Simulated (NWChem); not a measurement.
Isomers of C₂H₅FOSi, each optimised at B3LYP/6-31G* with NWChem, gas phase unless a solvent is named. Flexible species stand in one conformer each, which need not be the lowest. Pople sets run with spherical d functions. Relative energies count from the lowest isomer at each level and are electronic, without zero-point energy, on those geometries.

A: C([C@@H]([SiH3])F)=O
B: F[SiH2]OC=C
C: FC[SiH2]C=O
D: O[SiH2]/C=C/F

**Question.** Which isomer is lowest, and do the levels agree? Levels: B3LYP/6-31G*; PBE/def2-TZVP; B3LYP/def2-TZVP; PBE0/def2-TZVP; LDA (Slater exchange, VWN5)/def2-TZVP; M06-2X/def2-TZVP; BLYP/def2-TZVP.

**Answer.** All put B lowest.
```
quantity                                                              A    B     C     D
-----------------------------------------------------------------  ----  ---  ----  ----
relative energy, B3LYP/6-31G* (kcal/mol)                           63.9  0.0  70.3  37.2
relative energy, PBE/def2-TZVP (kcal/mol)                          65.1  0.0  70.0  31.6
relative energy, B3LYP/def2-TZVP (kcal/mol)                        70.7  0.0  75.6  35.3
relative energy, PBE0/def2-TZVP (kcal/mol)                         67.9  0.0  73.5  32.7
relative energy, LDA (Slater exchange, VWN5)/def2-TZVP (kcal/mol)  67.9  0.0  75.5  31.9
relative energy, M06-2X/def2-TZVP (kcal/mol)                       74.5  0.0  80.2  35.9
relative energy, BLYP/def2-TZVP (kcal/mol)                         68.4  0.0  72.4  34.5
```
